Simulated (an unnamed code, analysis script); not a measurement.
Entries from a set of simulations; values are calculated unless marked as measured.

### FeI2: E(q) by the generalised Bloch theorem

It takes space group P-3m1 (No. 164, trigonal). Conventional cell: a = 4.040 Å, b = 4.040 Å, c = 6.750 Å, α = 90.00°, β = 90.00°, γ = 120.00°. Nearest to Fe lie 6 I at 2.88 Å. I has 3 Fe at 2.88 Å nearest. Farther neighbours and most contacts between anions are not listed.

```yaml
method: PBE, PAW set soft_2; spin spirals by the generalised Bloch theorem, no spin–orbit coupling (and 2 further levels or steps)
program: the unnamed code and analysis script 1
settings_of_one_run: cutoff 420 eV, 12×12×8 k-mesh, Fermi-Dirac occupations, smearing width 0.05 eV, cone angle 90 °, wavevectors 9, starting moments 3.47 0 0 μB
notes: The database entry behind the starting cell has ideal inner coordinates that were not refined. No spin model is given, since a fit of a few shells misses single points by over 4 % of their range. Points of the path without a result: 1. They can lie above or below those tabled. Without a U, semilocal functionals delocalise the d or f electrons of such compounds, which shrinks moments, overestimates superexchange, narrows or closes the gap and can change the order.
lowest_point_with_a_result: q = (0, 0, 0.5), -12.5 meV a magnetic atom from q = 0
highest_point_with_a_result: 22.9 meV a magnetic atom
```

The state at q = (0, 0, 0.5) lies 12.5 meV a magnetic atom below the ferromagnetic start, so that start is not the lowest state; a flat spiral with q made of halves, on one magnetic atom a cell, is a collinear order of a doubled cell. The moments change by at most 2 % from their size at q = 0, so they are nearly rigid.

Wall times in the study that this comes from, which may hold more runs than are used here (unnamed code, FeI2, 3 atoms, cutoff 420 eV), on shared hosts:

| run | level | k-mesh | hardware | runs | wall time |
| --- | --- | --- | --- | --- | --- |
| SCF | PBE, spin-polarised | 8×8×4 | 1 thread of Arm Neoverse V2 | 1 | 18 s |
| SCF, from a saved state | PBE, spin-polarised | 11×11×6 | 4 threads of Arm Neoverse V2 | 1 | 4.6 s |
| SCF, from a saved state | PBE, spin spiral | 12×12×8 | 1 thread of Arm Neoverse V2 | 7 | 98 s to 18 min each |
| SCF, from a saved state (stopped at its time limit) | PBE, spin spiral | 12×12×8 | 1 thread of Arm Neoverse V2 | 1 | 28 min |
| SCF, from a saved state | PBE, spin spiral | 12×12×8 | 2 threads of Arm Neoverse V2 | 1 | 20 min |

Each time is that of one step. Some steps read the files of earlier runs, which need not all be listed here.

[Logs and program files are shortened in this print: banners, set-up blocks, solver, clock and traceback lines can be left out without a mark of their own.]

[Logs are printed without paths, hosts, clocks, repeated set-up lines and the standing remarks that a program may print on its own settings, such as how far it seeks lower states.]

[Hosts, paths, dates, database ids (printed as entryN), source tags and the programs' standing remarks are cut or masked in the printed files.]
